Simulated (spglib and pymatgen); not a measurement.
Ta2CrB2 in P4/mbm

Space group P4/mbm (No. 127); a = 5.921 Å, b = 5.921 Å, c = 3.227 Å, α = 90.00°, β = 90.00°, γ = 90.00°

```
atom  site  symmetry       x       y       z
----  ----  --------  ------  ------  ------
Ta      4h      m.2m  0.1809  0.3191  0.5000
Cr      2a     4/m..  0.0000  0.0000  0.0000
B       4g      m.2m  0.3892  0.1108  0.0000
```

In the conventional cell, repeated periodically, the Ta atom at (0.1809, 0.3191, 0.5000) of the first cell is replaced by Sc; no atom relaxes.

Which space group has the crystal after this change?

Orthorhombic, point group mm2 (order 4, from 16), Pearson symbol oS20. Sites in one of the equivalent settings:

Space group Amm2 (No. 38); a = 3.2266 Å, b = c = 8.3738 Å, α = β = γ = 90.00°

| atom | site | symmetry | x | y | z |
|---|---|---|---|---|---|
| Ta | 4e | m.. | 0.5000 | 0.3191 | 0.5000 |
| Ta | 2b | mm2 | 0.5000 | 0.5000 | 0.8191 |
| Sc | 2b | mm2 | 0.5000 | 0.5000 | 0.1809 |
| Cr | 4d | m.. | 0.0000 | 0.2500 | 0.2500 |
| B | 4d | m.. | 0.0000 | 0.3892 | 0.0000 |
| B | 2a | mm2 | 0.0000 | 0.0000 | 0.8892 |
| B | 2a | mm2 | 0.0000 | 0.0000 | 0.1108 |

The structure is the DFT-relaxed one (GGA, GGA+U or r2SCAN) of Materials Project entry mp-1080757. (spglib and pymatgen; tolerance 0.01 Å.)
